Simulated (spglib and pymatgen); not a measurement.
## NdZn: one structure

NdZn: cubic, a = 3.6708 Å, b = 3.6708 Å, c = 3.6708 Å, α = 90.00°, β = 90.00°, γ = 90.00°.

Task: Give the spacings of the planes (3 3 -1) and (023) and the angle between them.

Result: d(3 3 -1) = 0.842 Å, d(023) = 1.018 Å, angle between normals 79.0°; both lie in the zone [11 -9 6].

Task: Give the spacings of the planes (2 3 -2) and (1 1 -1) and the angle between them.

Result: d(2 3 -2) = 0.890 Å, d(1 1 -1) = 2.119 Å, angle between normals 11.4°; both lie in the zone [-1 0 -1].

Task: Compute d for (-1 1 1) and (0 3 -2) and their interplanar angle.

Result: d(-1 1 1) = 2.119 Å, d(0 3 -2) = 1.018 Å, angle between normals 80.8°; both lie in the zone [-5 -2 -3].

Structure: Materials Project mp-1053, relaxed with DFT. Analysis: spglib and pymatgen, 0.01 Å.
